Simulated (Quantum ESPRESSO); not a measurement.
Worked example: self-consistent single point of Ge (R-3m, 2 atoms in the cell) in Quantum ESPRESSO.

Level of theory: PBE, SSSP 1.1.2 precision (PBE) pseudopotentials (plane waves; Quantum ESPRESSO 7.5).

```yaml
crystal:
  lattice:
    - [2.01041, -1.16071, 3.28298]
    - [0.00000, 2.32142, 3.28298]
    - [-2.01041, -1.16071, 3.28298]
  atoms:
    - { symbol: Ge, position: [0.00508, 0.00508, 0.00508] }
    - { symbol: Ge, position: [0.25000, 0.25000, 0.25000] }
```

Reference input (self-consistent single point, DFT, PBE, plane waves, PSlibrary ultrasoft (PBE) pseudopotentials): ecutwfc = 30 Ry; ecutrho = 180 Ry; occupations = smearing; smearing = fermi-dirac; degauss = 0.000734986 Ry; potentials = {Ge: Ge.pbe-n-rrkjus_psl.1.0.0.UPF}; K_POINTS = automatic 6 6 6 0 0 0; conv_thr = 1e-10 Ry. This run's input differs from it in these lines:

```diff
@@ -14,4 +14,4 @@
    ntyp = 1
-   ecutwfc = 30
-   ecutrho = 180
+   ecutwfc = 55
+   ecutrho = 440
    occupations = 'smearing'
@@ -24,3 +24,3 @@
 ATOMIC_SPECIES
-Ge    72.6300  Ge.pbe-n-rrkjus_psl.1.0.0.UPF
+Ge    72.6300  ge_pbe_v1.4.uspp.F.UPF
 ATOMIC_POSITIONS {crystal}
```

Log, with long lists cut:

```
     Self-consistent Calculation

     iteration #  1     ecut=    55.00 Ry     beta= 0.70

     Threshold (ethr) on eigenvalues was too large:
     Diagonalizing with lowered threshold

     total energy              =    -427.29587534 Ry
     estimated scf accuracy    <       0.03438596 Ry

     iteration #  2     ecut=    55.00 Ry     beta= 0.70

     total energy              =    -427.29686097 Ry
     estimated scf accuracy    <       0.00174186 Ry

     iteration #  3     ecut=    55.00 Ry     beta= 0.70

     total energy              =    -427.29694349 Ry
     estimated scf accuracy    <       0.00002325 Ry

   [... 3 blocks of this kind left out ...]

     iteration #  7     ecut=    55.00 Ry     beta= 0.70

     total energy              =    -427.29695169 Ry
     estimated scf accuracy    <          1.3E-10 Ry

     iteration #  8     ecut=    55.00 Ry     beta= 0.70
     End of self-consistent calculation

     the Fermi energy is     8.3608 ev

!    total energy              =    -427.29695169 Ry
     estimated scf accuracy    <          1.4E-11 Ry
     smearing contrib. (-TS)   =      -0.00001348 Ry
     internal energy E=F+TS    =    -427.29693821 Ry

     convergence has been achieved in   8 iterations

     Forces acting on atoms (cartesian axes, Ry/au):

     atom    1 type  1   force =     0.00000000    0.00000000   -0.02173583
     atom    2 type  1   force =    -0.00000000   -0.00000000    0.02173583

     Total force =     0.030739     Total SCF correction =     0.000009

          total   stress  (Ry/bohr**3)                   (kbar)     P=       27.53
   0.00012137  -0.00000000   0.00000000           17.85       -0.00        0.00
   0.00000000   0.00012137   0.00000000            0.00       17.85        0.00
  -0.00000000   0.00000000   0.00031877           -0.00        0.00       46.89

   JOB DONE.
```

The run converged in 8 iterations. Against the reference run the pressure goes from 3.13 to 2.75 GPa and the largest force goes from 0.584 to 0.559 eV/Å.

The starting cell has typed, rounded lattice constants, without a prior relaxation at this level. Its lattice was rescaled by up to half a per cent. One atom was moved a little off its site on purpose.
